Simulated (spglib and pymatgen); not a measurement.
TiO2 in C2/c

Space group C2/c (No. 15); a = 5.412 Å, b = 5.413 Å, c = 5.472 Å, α = 90.00°, β = 118.77°, γ = 90.00°

| atom | site | symmetry | x | y | z |
|---|---|---|---|---|---|
| Ti | 4e | 2 | 0.0000 | 0.1341 | 0.7500 |
| O | 8f | 1 | 0.2100 | 0.1212 | 0.1671 |

Question: List all atoms of the conventional cell.

Answer: 12 atoms, in fractional coordinates:

```json
[
 {"atom": "Ti", "x": "0.0000", "y": "0.1341", "z": "0.7500"},
 {"atom": "Ti", "x": "0.0000", "y": "0.8659", "z": "0.2500"},
 {"atom": "Ti", "x": "0.5000", "y": "0.3659", "z": "0.2500"},
 {"atom": "Ti", "x": "0.5000", "y": "0.6341", "z": "0.7500"},
 {"atom": "O", "x": "0.2100", "y": "0.1212", "z": "0.1671"},
 {"atom": "O", "x": "0.2100", "y": "0.8788", "z": "0.6671"},
 {"atom": "O", "x": "0.2900", "y": "0.3788", "z": "0.8329"},
 {"atom": "O", "x": "0.2900", "y": "0.6212", "z": "0.3329"},
 {"atom": "O", "x": "0.7100", "y": "0.3788", "z": "0.6671"},
 {"atom": "O", "x": "0.7100", "y": "0.6212", "z": "0.1671"},
 {"atom": "O", "x": "0.7900", "y": "0.1212", "z": "0.3329"},
 {"atom": "O", "x": "0.7900", "y": "0.8788", "z": "0.8329"}
]
```

Coordinates from mp-34688 of the Materials Project (computed, not measured). By spglib and pymatgen, symprec 0.01 Å.
